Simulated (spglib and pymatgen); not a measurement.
```cif
data_F4Fe4O16S4
_chemical_formula_sum 'Fe4 S4 O16 F4'
_space_group_name_H-M_alt 'C2/c'
_space_group_IT_number 15
_space_group_name_Hall '-C 2yc'
_cell_length_a 7.39301
_cell_length_b 7.24038
_cell_length_c 7.43338
_cell_angle_alpha 90.000
_cell_angle_beta 119.474
_cell_angle_gamma 90.000
loop_
_atom_site_label
_atom_site_type_symbol
_atom_site_symmetry_multiplicity
_atom_site_Wyckoff_symbol
_atom_site_fract_x
_atom_site_fract_y
_atom_site_fract_z
_atom_site_occupancy
Fe1 Fe 4 d 0.25000 0.25000 0.50000 1
S1 S 4 e 0.00000 0.12980 0.75000 1
O1 O 8 f 0.33790 0.48615 0.08340 1
O2 O 8 f 0.40350 0.24760 0.33840 1
F1 F 4 e 0.00000 0.33190 0.25000 1
```

**Question.** Compute the powder pattern for Cu Kα radiation (λ = 1.54184 Å).

**Answer.** Simulated powder pattern, Cu Kα, λ = 1.54184 Å (kinematic, ideal powder, no thermal factors, no anomalous dispersion; the 30 strongest lines at most, above 1 %, up to 2θ = 90°):

| 2θ (°) | d (Å) | I/Imax (%) | hkl |
|---|---|---|---|
| 18.44 | 4.810 | 27 | (110) |
| 18.50 | 4.796 | 29 | (-1 1 1) |
| 24.59 | 3.620 | 33 | (020) |
| 26.85 | 3.320 | 100 | (111) |
| 26.97 | 3.306 | 8.9 | (-1 1 2) |
| 27.87 | 3.201 | 71 | (-2 0 2) |
| 28.25 | 3.159 | 25 | (021) |
| 34.68 | 2.586 | 14 | (-2 2 1) |
| 38.97 | 2.311 | 6.7 | (-1 1 3) |
| 39.20 | 2.298 | 6.0 | (-3 1 1) |
| 39.92 | 2.258 | 19 | (-1 3 1) |
| 44.24 | 2.047 | 15 | (-3 1 3) |
| 44.70 | 2.027 | 13 | (131) |
| 44.77 | 2.024 | 4.2 | (221) |
| 44.96 | 2.016 | 6.2 | (-2 2 3) |
| 48.75 | 1.868 | 14 | (202) |
| 50.42 | 1.810 | 4.8 | (040) |
| 55.34 | 1.660 | 16 | (222) |
| 55.59 | 1.653 | 4.3 | (-2 2 4) |
| 55.85 | 1.646 | 4.6 | (-4 2 2) |
| 57.58 | 1.601 | 9.6 | (-4 0 4) |
| 57.66 | 1.599 | 14 | (-3 3 3) |
| 58.42 | 1.580 | 10.0 | (042) |
| 58.50 | 1.578 | 10 | (240) |
| 67.70 | 1.384 | 3.6 | (-1 1 5) |
| 72.96 | 1.297 | 9.1 | (-2 4 4) |
| 73.19 | 1.293 | 8.4 | (-4 4 2) |
| 77.83 | 1.227 | 3.7 | (313) |
| 78.58 | 1.217 | 4.0 | (-1 3 5) |
| 79.01 | 1.212 | 3.8 | (-5 3 1) |

Coordinates from mp-1103970 of the Materials Project (computed, not measured). Worked out with spglib and pymatgen to 0.01 Å.
